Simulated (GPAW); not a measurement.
**Converging shifted k-point meshes: Si (R-3m, 2 atoms in the cell)**

```
CELL_PARAMETERS angstrom
      0.00000     2.70735     2.70735
      2.70735     0.00000     2.70735
      2.70735     2.70735     0.00000
ATOMIC_POSITIONS crystal
  Si 0.00533 0.00533 0.00533
  Si 0.25000 0.25000 0.25000
```

Level of theory: PBEsol, GPAW PAW datasets PBEsol (made by gpaw-setup) (plane waves; GPAW).

Base settings: mode = pw; ecut = 600 eV; xc = PBEsol; kpts = 5 5 5; mesh shift (steps) = 0 0 0; occupations.name = fermi-dirac; occupations.width = 0.01 eV; nbands = -8; convergence.forces = 0.001 eV/Å; convergence.bands = -6.

In this ladder: kpts_shift = 0.5 0.5 0.5.

Only quantities that move along the ladder and can be compared are tabulated.

The count of work is k-points × plane waves × bands × iterations; it is no time. Core times come from one kind of shared machine, to one figure; runs under 30 s give none.

The starting cell has typed, rounded lattice constants, without a prior relaxation at this level. Its lattice was rescaled by up to half a per cent. One atom was moved a little off its site on purpose.

Steps (kpts): 2 2 2; 3 3 3; 4 4 4; 5 5 5; 6 6 6; 7 7 7; 8 8 8; 9 9 9; 10 10 10; 11 11 11; 12 12 12; 14 14 14; 15 15 15; 17 17 17; 18 18 18; 20 20 20; 23 23 23.

Q: What is the coarsest kpts that holds the pressure within 0.05 GPa of the last step, with all finer ones?

A: 4 4 4, at 0.0085 of the last step's count of work; the step before is off by 0.09 GPa.

Q: What is the coarsest kpts that holds the forces within 0.005 eV/Å of the last step, with all finer ones?

A: 8 8 8, at 0.047 of the last step's count of work; the step before is off by 0.006 eV/Å.

Q: What is the coarsest kpts that holds the free energy within 5 meV/atom of the last step, with all finer ones?

A: 4 4 4, at 0.0085 of the last step's count of work; the step before is off by 11 meV/atom.

```csv
kpts,free energy less the last step's (meV/atom),pressure (GPa),largest difference of a force vector from the last step's (eV/Å),count of work / last,core time / last (rough)
2 2 2,89.56,1.97,0.227,0.0018,–
3 3 3,11.31,1.45,0.020,0.0056,–
4 4 4,2.35,1.37,0.013,0.0085,–
5 5 5,0.78,1.36,0.013,0.015,–
6 6 6,0.35,1.36,0.010,0.022,–
7 7 7,0.18,1.36,0.006,0.035,–
8 8 8,0.10,1.36,0.004,0.047,–
9 9 9,0.05,1.36,0.002,0.067,–
10 10 10,0.03,1.36,0.001,0.086,0.09
11 11 11,0.02,1.36,0.001,0.13,0.1
12 12 12,0.01,1.36,0.000,0.16,0.2
14 14 14,0.00,1.36,0.000,0.22,0.1
15 15 15,0.00,1.36,0.000,0.30,0.3
17 17 17,0.00,1.36,0.000,0.42,0.4
18 18 18,0.00,1.36,0.000,0.49,0.4
20 20 20,0.00,1.36,0.000,0.67,0.5
23 23 23,0.00,1.36,0.000,1.0,1
```
